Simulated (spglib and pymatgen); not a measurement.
Ho(GePd)₂ in I4/mmm

Space group I4/mmm (No. 139); a = b = 4.239 Å, c = 10.054 Å, α = β = γ = 90.00°

```tsv
atom	site	symmetry	x	y	z
Ho	2a	4/mmm	0.0000	0.0000	0.0000
Ge	4e	4mm	0.0000	0.0000	0.3805
Pd	4d	-4m2	0.0000	0.5000	0.2500
```

All Pd atoms are moved by 0.15 Å along [110], the rest is kept.

Question: Which space group has the crystal after this change?

Answer: Orthorhombic, point group mm2 (order 4, from 16), Pearson symbol oF20. (No energy is implied.) Sites in one of the equivalent settings:

Space group Fmm2 (No. 42); a = 5.9948 Å, b = 10.0542 Å, c = 5.9948 Å, α = 90.00°, β = 90.00°, γ = 90.00°

```json
[
 {"atom": "Ho", "site": "4a", "symmetry": "mm2", "x": "0.0000", "y": "0.0000", "z": "0.0000"},
 {"atom": "Ge", "site": "8c", "symmetry": "m..", "x": "0.0000", "y": "0.3805", "z": "0.0000"},
 {"atom": "Pd", "site": "8b", "symmetry": "..2", "x": "0.2500", "y": "0.2500", "z": "0.2750"}
]
```

Structure: Materials Project mp-4742, relaxed with DFT. (spglib and pymatgen; tolerance 0.01 Å.)
